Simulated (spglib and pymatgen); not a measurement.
Film: Nb3SBr7, P3m1 (No. 156), a = b = 7.1800 Å, c = 6.5462 Å, α = β = 90.00°, γ = 120.00°.

Substrate: GaN, P6₃mc (No. 186), a = b = 3.1889 Å, c = 5.1924 Å, α = β = 90.00°, γ = 120.00°; face (001).

Q: Find a small coincidence cell for low-index faces of Nb3SBr7 on GaN (001), and its misfit.

A: One answer among several that fit: lattice matching after Zur and McGill, cells up to 250 Å², about 3 % in length and 1 % in angle, strain as put on the film; geometry alone, chemistry at the interface ignored.

```
film face  film meshes  substrate meshes  area (Å²)  side 1 (Å)  side 2 (Å)  angle (°)  strain 1 (%)  strain 2 (%)
---------  -----------  ----------------  ---------  ----------  ----------  ---------  ------------  ------------
(001)                3                16      140.9       12.76       12.76       60.0          +2.6          +2.6
(100)                3                16      140.9        6.38       22.09       90.0          -2.6          +2.6
(110)                3                27      237.8       13.90       17.76       74.5          -1.1          -1.7
(012)             none                 –          –           –           –          –             –             –
```

GaN: Structure: Materials Project mp-804, relaxed with DFT.

Structure: Materials Project mp-29057, relaxed with DFT. (spglib and pymatgen; tolerance 0.01 Å.)
